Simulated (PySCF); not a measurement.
Gas-phase reaction: 2 BF₃.NH₃ + 2 B₂H₆ → 6 BH₂F + 2 NH₂ + H₂

Energies from PySCF, thermal terms from the rigid-rotor harmonic-oscillator model, ideal gas at 1 bar. † marks an energy on the PBE0/def2-TZVP geometry and frequencies; other levels use their own. 6-31G* has spherical d functions here. Open shells (unrestricted): NH₂ (multiplicity 2); the rest are closed-shell singlets. B3LYP is the form with VWN-RPA correlation. Adducts (BF₃.NH₃) have no counterpoise correction, and HF, PBE, BLYP, B3LYP and PBE0 lack dispersion. BF₃.NH₃, BH₂F: computed as isolated molecules; such fragments, hydroxides, amides, oligomers or adducts are transient or little studied in the gas. The harmonic model lacks anharmonicity and excited electronic states, which grow with temperature; levels with a mode under 35 cm⁻¹ are left out. Internal rotation in BF₃.NH₃ is treated as a harmonic vibration of one conformer, which makes the entropy rough.

ΔH° and ΔS° at 298 K: B3LYP/def2-TZVP† 867 kJ, 788 J/K; HF/6-31G* 627 kJ, 796 J/K; HF/def2-TZVP† 603 kJ, 788 J/K.

Problem. With the heat capacities included, give log10 K (1 bar) at 800, 1000, 1200, 1400, 1600 K from B3LYP/def2-TZVP†, HF/6-31G*, HF/def2-TZVP†.

Solution. 
```
T (K)  B3LYP/def2-TZVP†  HF/6-31G*  HF/def2-TZVP†
-----  ----------------  ---------  -------------
800               -15.4        0.9            1.9
1000               -4.2        9.0            9.6
1200                3.2       14.3           14.7
1400                8.4       18.0           18.2
1600               12.2       20.7           20.8
```
